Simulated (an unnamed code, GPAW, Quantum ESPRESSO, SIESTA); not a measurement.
## Code comparison for TiP4W3 (P1, 8 atoms in the cell)

Self-consistent single point.

```
CELL_PARAMETERS angstrom
      5.75230     0.00000     0.00000
      0.00000     3.28020     0.00000
     -0.02049     0.00000     6.29905
ATOMIC_POSITIONS crystal
  Ti 0.51146 0.49588 0.69697
  P  0.68463 0.49597 0.06738
  P  0.19430 0.49915 0.43539
  P  0.30587 0.00284 0.93062
  P  0.82093 0.99606 0.56276
  W  0.00384 0.50342 0.80659
  W  0.48851 0.01128 0.31413
  W  0.99047 0.99540 0.18613
```

Shared settings, as the unnamed code writes them: kpoints.mp_grid.grid = 3 6 3; scf.occupations.method = gaussian; scf.occupations.width = 0.272 eV. Potentials and cutoffs stand in the table.

| code | model | pressure (GPa) | largest force (eV/Å) | cutoff |
|---|---|---|---|---|
| unnamed code | PBEsol, PAW files made with PBE | -6.38 | 0.763 | default |
| Quantum ESPRESSO | PBEsol, GBRV 1.5 ultrasoft (PBESOL) pseudopotentials | -6.48 | 0.764 | 50 Ry |
| SIESTA | GGA PBEsol, numerical atomic orbitals TZP, PseudoDojo PBEsol standard norm-conserving potentials (rewritten from UPF to PSML) | -6.96 | 0.743 | grid 400 Ry |
| GPAW | PBEsol, GPAW PAW datasets PBEsol (made by gpaw-setup) | -6.02 | 0.762 | 800 eV |

Size of the force on each atom (eV/Å): Sizes of forces hide their directions.

```
code                Ti1     P2     P3     P4     P5     W6     W7     W8
----------------  -----  -----  -----  -----  -----  -----  -----  -----
unnamed           0.639  0.572  0.294  0.162  0.763  0.682  0.705  0.323
Quantum ESPRESSO  0.638  0.562  0.293  0.161  0.764  0.678  0.708  0.327
SIESTA            0.659  0.522  0.287  0.173  0.743  0.570  0.683  0.355
GPAW              0.647  0.589  0.309  0.177  0.762  0.698  0.710  0.320
```

On the unnamed code's run: spin-orbit coupling is off. Spin polarisation is off, so a magnetic state, if there is one, cannot be reached.

The spread over the programs that give each value: pressure within 0.94 GPa; largest force within 0.021 eV/Å.

SIESTA uses small atom-centred bases, whose incompleteness enters pressures, forces and empty levels differently from a plane-wave cutoff. The unnamed code's pressure is given at a fixed set of plane waves, as the other plane-wave codes print theirs; with its correction for the finite basis it is -6.33 GPa. In the force vectors, SIESTA (by 0.128) lies more than 0.08 eV/Å from the median of the plane-wave programs.

On the base mesh (3 5 3) the same programs gave: the unnamed code pressure -6.42 GPa; Quantum ESPRESSO pressure -6.52 GPa; GPAW pressure -6.07 GPa; SIESTA pressure -7.00 GPa.

The starting cell comes from a database of computed structures (which also holds hypothetical and non-ambient phases and stackings), without a prior relaxation at this level. Its atoms were displaced at random from the sites of space group no. 6.

Left out of this page: CP2K (on another mesh); Elk (not drawn, or without a comparable value).

Keys are those of the unnamed code.
